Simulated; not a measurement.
dichlorodifluoromethane cation (CCl2F2), SMILES FC(F)(Cl)Cl (connectivity only; charge and spin as stated), charge +1, multiplicity 2.

Geometry: B3LYP-D3(BJ)/def2-SVP. The spin state was assumed, not searched.

Two levels are set side by side: PBE/def2-SVPD and CAM-B3LYP/def2-SVPD. Energy differences of separate SCF runs at the same geometry; the states with an electron removed or added have multiplicity 3 and 1. Differences are taken from unrounded values.

```json
[
 {"quantity": "vertical ionisation energy (eV)", "PBE": "18.57"},
 {"quantity": "vertical electron affinity (eV)", "PBE": "10.63"}
]
```

Problem. These are the PBE values. What does CAM-B3LYP give? (An estimate is asked for; the answer gives what the named calculation found.)

Solution. 
```
quantity                         CAM-B3LYP  PBE minus CAM-B3LYP
-------------------------------  ---------  -------------------
vertical ionisation energy (eV)      19.19                -0.62
vertical electron affinity (eV)      11.15                -0.52
```
